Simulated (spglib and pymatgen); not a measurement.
Space group P-62m (No. 189); a = 7.274 Å, b = 7.274 Å, c = 3.485 Å, α = 90.00°, β = 90.00°, γ = 120.00°

```csv
atom,site,symmetry,x,y,z
Mg,3f,m2m,0.0000,0.6138,0.0000
Ga,3g,m2m,0.7218,0.7218,0.5000
Au,1a,-62m,0.0000,0.0000,0.0000
Au,2d,-6..,0.3333,0.6667,0.5000
```

In the conventional cell, repeated periodically, the Ga atom at (0.7218, 0.7218, 0.5000) of the first cell is removed; no atom relaxes.

### Question
What space group results, and how do the sites split?

### Answer
Orthorhombic, point group mm2 (order 4, from 12), Pearson symbol oS16. Sites in one of the equivalent settings:

Space group Amm2 (No. 38); a = 3.485 Å, b = 12.599 Å, c = 7.274 Å, α = β = γ = 90.00°

```json
[
 {"atom": "Mg", "site": "2a", "symmetry": "mm2", "x": "0.0000", "y": "0.0000", "z": "0.3862"},
 {"atom": "Mg", "site": "4d", "symmetry": "m..", "x": "0.0000", "y": "0.3069", "z": "0.3069"},
 {"atom": "Ga", "site": "4e", "symmetry": "m..", "x": "0.5000", "y": "0.1391", "z": "0.1391"},
 {"atom": "Au", "site": "2a", "symmetry": "mm2", "x": "0.0000", "y": "0.0000", "z": "0.0000"},
 {"atom": "Au", "site": "4e", "symmetry": "m..", "x": "0.5000", "y": "0.1667", "z": "0.5000"}
]
```

Coordinates from mp-1080605 of the Materials Project (computed, not measured). Worked out with spglib and pymatgen to 0.01 Å.
